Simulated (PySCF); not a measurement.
Gas-phase reaction: TiF₄ + 2 Cl₂ = TiCl₄ + 4 F

Method: PySCF energies plus ideal-gas RRHO corrections (1 bar). † marks an energy on the PBE0/def2-TZVP geometry and frequencies; other levels use their own. CCSD(T) freezes the core. 6-31G* has spherical d functions here. Open shells (unrestricted): F (multiplicity 2); the rest are closed-shell singlets. Spin-orbit splitting is ignored; it lowers the true energy and changes the entropy of F. B3LYP is the form with VWN-RPA correlation. CCSD(T) isn't extrapolated to the basis-set limit. Warning, large T1 diagnostic: TiCl₄, TiF₄ (CCSD(T)/def2-SVP†).

PBE0/def2-TZVP gives ΔH°(298 K) = 1093 kJ.

Problem. What do HF/def2-TZVP†, B3LYP/6-31G*, CCSD(T)/def2-SVP† give?

Solution. HF/def2-TZVP†: 592 kJ; B3LYP/6-31G*: 1153 kJ; CCSD(T)/def2-SVP†: 984 kJ. For scale, ΔH°(298 K) is 1093 kJ at this level, 1127 kJ at ωB97M-V/def2-TZVP†, and runs from 592 to 1454 kJ over the 19 levels computed († marks an energy on the PBE0/def2-TZVP geometry).
